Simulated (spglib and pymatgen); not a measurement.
Simulated powder pattern, Co Kα, λ = 1.79026 Å (kinematic, ideal powder, no thermal factors, no anomalous dispersion; the 14 strongest lines at most, above 1 %, up to 2θ = 90°):

| 2θ (°) | I/Imax (%) |
|---|---|
| 30.41 | 20 |
| 31.12 | 14 |
| 41.54 | 16 |
| 41.78 | 100 |
| 41.80 | 39 |
| 43.79 | 48 |
| 44.07 | 85 |
| 49.51 | 20 |
| 49.67 | 23 |
| 52.32 | 17 |
| 55.35 | 18 |
| 56.13 | 33 |
| 73.78 | 21 |
| 82.24 | 20 |

Question: Pick the candidate that matches the pattern.
A. ZrSiS, P4/nmm, origin choice 1 (No. 129), a = b = 3.5543 Å, c = 8.1176 Å, α = β = γ = 90.00°
B. Zr(FeSi)2, I4/mmm (No. 139), a = b = 3.8438 Å, c = 9.1691 Å, α = β = γ = 90.00°
C. ZrVSi, P4/nmm, origin choice 1 (No. 129), a = b = 3.6819 Å, c = 7.2265 Å, α = β = γ = 90.00°
D. ZrMnSi, Pnma (No. 62), a = 6.6737 Å, b = 3.8054 Å, c = 7.7180 Å, α = β = γ = 90.00°

Answer: D, ZrMnSi, Pnma (No. 62), a = 6.6737 Å, b = 3.8054 Å, c = 7.7180 Å, α = β = γ = 90.00°

Other candidates: Zr(FeSi)2, DFT-relaxed, Materials Project mp-569247; ZrVSi, DFT-relaxed, Materials Project mp-5541; ZrSiS, DFT-relaxed, Materials Project mp-3938.

Structure: Materials Project mp-22227, relaxed with DFT. (spglib and pymatgen; tolerance 0.01 Å.)
